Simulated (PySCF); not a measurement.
Gas-phase reaction: SiH3F + SiHF = 2 SiH2F

Energies from PySCF (xtb for GFN2), thermal terms from the rigid-rotor harmonic-oscillator model, ideal gas at 1 bar. † marks an energy on the PBE0/def2-TZVP geometry and frequencies; other levels use their own. CCSD(T) freezes the core. Open shells (unrestricted): SiH2F (multiplicity 2); the rest are closed-shell singlets. GFN2 has no spin-polarisation term. SiHF, SiH2F: computed as isolated molecules; such fragments, hydroxides, amides, oligomers or adducts are transient or little studied in the gas. CCSD(T) isn't extrapolated to the basis-set limit.

GFN2-xTB gives ΔH°(298 K) = 191 kJ.

Question: What do PBE0/def2-QZVP†, PBE0/def2-SVP†, CCSD(T)/def2-SVP† give?

Answer: PBE0/def2-QZVP†: 117 kJ; PBE0/def2-SVP†: 123 kJ; CCSD(T)/def2-SVP†: 150 kJ. For scale, ΔH°(298 K) is 191 kJ at this level, 163 kJ at ωB97M-V/def2-TZVP†, and runs from 74 to 191 kJ over the 20 levels computed († marks an energy on the PBE0/def2-TZVP geometry).
